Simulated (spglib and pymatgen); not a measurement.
Simulated powder pattern, Co Kα, λ = 1.79026 Å (kinematic, ideal powder, no thermal factors, no anomalous dispersion; the 14 strongest lines at most, above 1 %, up to 2θ = 90°):

```csv
2θ (°),I/Imax (%)
34.75,74
49.96,100
62.28,20
73.33,17
83.77,29
```

Q: Pick the candidate that matches the pattern.
A. Ga3Os, P4₂/mnm (No. 136), a = b = 6.4860 Å, c = 6.7948 Å, α = β = γ = 90.00°
B. AlOs, Pm-3m (No. 221), a = b = c = 2.9979 Å, α = β = γ = 90.00°
C. Sb2Os, Pnnm (No. 58), a = 5.9654 Å, b = 6.7235 Å, c = 3.2431 Å, α = β = γ = 90.00°
D. HfOs, Pm-3m (No. 221), a = b = c = 3.2435 Å, α = β = γ = 90.00°

A: B, AlOs, Pm-3m (No. 221), a = b = c = 2.9979 Å, α = β = γ = 90.00°

Other candidates: Sb2Os, DFT-relaxed, Materials Project mp-2695; Ga3Os, DFT-relaxed, Materials Project mp-570844; HfOs, DFT-relaxed, Materials Project mp-11452.

The structure is the DFT-relaxed one (GGA, GGA+U or r2SCAN) of Materials Project entry mp-875. Analysis: spglib and pymatgen, 0.01 Å.
